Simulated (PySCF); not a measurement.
Gas-phase reaction: 2 HBNH + H2 ⇌ 2 BH3 + N2

Energies from PySCF, thermal terms from the rigid-rotor harmonic-oscillator model, ideal gas at 1 bar. † marks an energy on the PBE0/def2-TZVP geometry and frequencies; other levels use their own. MP2 and CCSD(T) freeze the core. 6-31G* has spherical d functions here. All species are closed-shell singlets. HBNH: computed as isolated molecules; such fragments, hydroxides, amides, oligomers or adducts are transient or little studied in the gas. MP2 isn't extrapolated to the basis-set limit. CCSD(T) isn't extrapolated to the basis-set limit.

PBE/def2-SVP gives ΔH°(298 K) = 146 kJ.

Problem. What do MP2/def2-SVP†, HF/6-31G*, CCSD(T)/def2-TZVPP† give?

Solution. MP2/def2-SVP†: 100 kJ; HF/6-31G*: -43 kJ; CCSD(T)/def2-TZVPP†: 85 kJ. For scale, ΔH°(298 K) is 146 kJ at this level, 105 kJ at ωB97M-V/def2-TZVP†, and runs from -43 to 214 kJ over the 20 levels computed († marks an energy on the PBE0/def2-TZVP geometry).
